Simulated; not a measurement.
Input (CCSD(T)/aug-cc-pVDZ):

Input for the program:
```yaml
crystal:
  periodic: [false, false, false]
  atoms:
    - {symbol: C, position_ang: [0.00796722, 0.00263996, -0.47439277]}
    - {symbol: C, position_ang: [-0.01370842, -0.00454233, 0.81624189]}
    - {symbol: H, position_ang: [0.90854605, 0.29524671, -1.00896672]}
    - {symbol: H, position_ang: [-0.87409882, -0.28383251, -1.04212799]}
basis:
  gaussian:
    orbitals: aug-cc-pVDZ
magnetization: {spin_polarized: false}
correlation: {method: ccsd_t, electrons: outside_noble_gas}
```

End of the output:

```
integrals: 0.04 GiB planned
646 factors; integrals over basis functions are off by at most 8.3e-4 eV
mean field: 0.11 GiB planned
mean field evaluation 1: about -2087.5741 eV, gradient 2.3e1 eV
mean field evaluation 2: about -2087.5743 eV, gradient 2.3e1 eV
mean field evaluation 4: about -2089.1731 eV, gradient 2.6e0 eV
mean field evaluation 8: about -2089.2193 eV, gradient 9.0e-2 eV
mean field evaluation 16: about -2089.2132 eV, gradient 1.0e0 eV
mean field -2089.21941533 eV, -76.7773973897 hartree, gradient 1.3e-6 eV, S^2 0.000000; 0 other end points of the search recorded, 0 dependent functions left out; unrestricted orbitals would lower it
2 core orbitals not correlated
reference -2089.21941533 eV, -76.7773973897 hartree; 5, 5 occupied and 57, 57 virtual orbitals, 646 factors
second order -6.47408765 eV of doubles, -0.00000000 eV of singles
coupled cluster: 0.13 GiB planned
cycle   1  -6.97544936 eV  change   -5.0e-1 eV  update   7.4e-2
cycle   2  -7.24771554 eV  change   -2.7e-1 eV  update   2.8e-2
cycle   3  -7.31075963 eV  change   -6.3e-2 eV  update   1.3e-2
cycle   4  -7.30957257 eV  change    1.2e-3 eV  update   4.0e-3
cycle   5  -7.30934275 eV  change    2.3e-4 eV  update   1.4e-3
cycle   6  -7.30951177 eV  change   -1.7e-4 eV  update   5.4e-4
cycle   7  -7.30953572 eV  change   -2.4e-5 eV  update   1.6e-4
cycle   8  -7.30956833 eV  change   -3.3e-5 eV  update   5.2e-5
cycle   9  -7.30956697 eV  change    1.4e-6 eV  update   1.7e-5
cycle  10  -7.30956469 eV  change    2.3e-6 eV  update   7.0e-6
perturbative correction -0.28978009 eV, -0.0106492218 hartree
Total energy: -2096.81876011 eV, -77.0566681592 hartree
```
